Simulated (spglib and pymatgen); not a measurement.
Given:

```cif
data_Au8Dy8Sn4
_chemical_formula_sum 'Dy8 Sn4 Au8'
_space_group_name_H-M_alt 'P 1'
_space_group_IT_number 1
_cell_length_a 7.92220
_cell_length_b 7.92220
_cell_length_c 7.56650
_cell_angle_alpha 90.000
_cell_angle_beta 90.000
_cell_angle_gamma 90.000
loop_
_space_group_symop_operation_xyz
  'x, y, z'
loop_
_atom_site_label
_atom_site_type_symbol
_atom_site_fract_x
_atom_site_fract_y
_atom_site_fract_z
_atom_site_occupancy
Dy1 Dy 0.84269 0.15731 0.50000 1
Dy2 Dy 0.15731 0.84269 0.50000 1
Dy3 Dy 0.34269 0.34269 0.00000 1
Dy4 Dy 0.65731 0.65731 0.00000 1
Dy5 Dy 0.68414 0.68414 0.50000 1
Dy6 Dy 0.31586 0.31586 0.50000 1
Dy7 Dy 0.81586 0.18414 0.00000 1
Dy8 Dy 0.18414 0.81586 0.00000 1
Sn1 Sn 0.50000 0.00000 0.25000 1
Sn2 Sn 0.50000 0.00000 0.75000 1
Sn3 Sn 0.00000 0.50000 0.25000 1
Sn4 Sn 0.00000 0.50000 0.75000 1
Au1 Au 0.62783 0.37217 0.27797 1
Au2 Au 0.37217 0.62783 0.72203 1
Au3 Au 0.12783 0.12783 0.77797 1
Au4 Au 0.87217 0.87217 0.22203 1
Au5 Au 0.37217 0.62783 0.27797 1
Au6 Au 0.62783 0.37217 0.72203 1
Au7 Au 0.87217 0.87217 0.77797 1
Au8 Au 0.12783 0.12783 0.22203 1
```

**Question.** Find the space group, the conventional cell and the occupied Wyckoff positions.

**Answer.** Tetragonal, point group 4/mmm, Pearson symbol tP20; the primitive cell holds 20 atoms. Sites, in one of the equivalent choices of origin:

Space group P4₂/mnm (No. 136); a = b = 7.9222 Å, c = 7.5665 Å, α = β = γ = 90.00°

```json
[
 {"atom": "Dy", "site": "4f", "symmetry": "m.2m", "x": "0.3427", "y": "0.3427", "z": "0.0000"},
 {"atom": "Dy", "site": "4g", "symmetry": "m.2m", "x": "0.3159", "y": "0.3159", "z": "0.5000"},
 {"atom": "Sn", "site": "4d", "symmetry": "-4..", "x": "0.0000", "y": "0.5000", "z": "0.2500"},
 {"atom": "Au", "site": "8j", "symmetry": "..m", "x": "0.1278", "y": "0.1278", "z": "0.2220"}
]
```

Coordinates from mp-1105466 of the Materials Project (computed, not measured). Worked out with spglib and pymatgen to 0.01 Å.
